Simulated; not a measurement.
A geometry relaxed with B3LYP-D3(BJ)/def2-TZVP, charge 0, multiplicity 1:

```xyz
7

H      0.3066     1.6339    -0.0877
N     -1.1511     0.0016    -0.0445
H     -1.3281    -0.5910    -0.8441
O      2.1573    -0.9106     0.1389
C      0.1698     0.5621    -0.0277
C      1.2370    -0.2050     0.0603
H     -1.3915    -0.4909     0.8049
```

### Question
Write the SMILES of this molecule.

### Answer
`NC=C=O`
